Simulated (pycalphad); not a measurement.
# Freezing of Al-Zn alloys with rising Zn

CALPHAD calculation (pycalphad, COST 507 light-alloy database (1999)), 1 atm. The database dates from 1999; later assessments differ in places, in temperatures and in the compounds included. Amounts are mole fractions of atoms.

Scheil-Gulliver runs (no diffusion in the solid, steps of 2 K) beside full equilibrium.

| alloy | liquidus (K) | Scheil, half solid (K) | Scheil, 80 % solid (K) | Scheil, invariant end (K) | liquid left at that end | equilibrium solidus (K) |
|---|---|---|---|---|---|---|
| Al-23.7Zn (at.%) | (withheld) | (withheld) | (withheld) | 654 | (withheld) | (withheld) |
| Al-47.4Zn (at.%) | 794 | 728 | at the invariant end | 654 | 0.27 | 705 |
| Al-71.1Zn (at.%) | 729 | at the invariant end | at the invariant end | 654 | 0.53 | 654 |

Fill in the missing entries.


- Al-23.7Zn (at.%), liquidus (K): 854
- Al-23.7Zn (at.%), Scheil, half solid (K): 822
- Al-23.7Zn (at.%), Scheil, 80 % solid (K): 754
- Al-23.7Zn (at.%), liquid left at that end: 0.09
- Al-23.7Zn (at.%), equilibrium solidus (K): 763
